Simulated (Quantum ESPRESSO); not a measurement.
# Electric field gradients in KRb2AsF6

```
CELL_PARAMETERS angstrom
      0.00000     4.62134     4.62134
      4.62134     0.00000     4.62134
      4.62134     4.62134     0.00000
ATOMIC_POSITIONS crystal
  K  0.50000 0.50000 0.50000
  Rb 0.75000 0.75000 0.75000
  Rb 0.25000 0.25000 0.25000
  As 0.00000 0.00000 0.00000
  F  0.77573 0.22427 0.22427
  F  0.22427 0.77573 0.77573
  F  0.22427 0.77573 0.22427
  F  0.77573 0.22427 0.77573
  F  0.22427 0.22427 0.77573
  F  0.77573 0.77573 0.22427
```
Geometry: a computed entry of the Materials Project; it was not checked against measured cells. It is KRb2AsF6 in Fm-3m; whether this form has been observed was not checked. Stability against distortions was not tested.

Computed: field gradients by a PBE PAW density (pw.x of a modified build of Quantum ESPRESSO, JTH datasets) with the all-electron reconstruction of Petrilli and co-workers, 22.5 Ha, k-mesh 4×4×4 through Γ.

| site | site symmetry | Vzz (10²¹ V/m²) | η_Q | ∣C_Q∣ (MHz) |
|---|---|---|---|---|
| K (atom 1) | m-3m | 0 | – | 0 (³⁹K) |
| Rb (atoms 2, 3) | -43m | 0 | – | 0 (⁸⁵Rb) |
| As (atom 4) | m-3m | 0 | – | 0 (⁷⁵As) |
| F (atoms 5, 6, 7, 8, 9, 10) | 4mm | 6.85 | 0.00 | – |

Quadrupole moments taken as inputs (sizes, barn, from the tables of PySCF and pymatgen): ³⁹K 0.0585, ⁸⁵Rb 0.276, ⁷⁵As 0.314.

Convention: |Vzz| is the largest principal value, η_Q = (Vxx − Vyy)/Vzz, |C_Q| = |eQVzz/h|. Cores are frozen. Against all-electron runs on small test molecules, this scheme's |Vzz| missed by −6 to +4 % (−29 % in KF) on F.
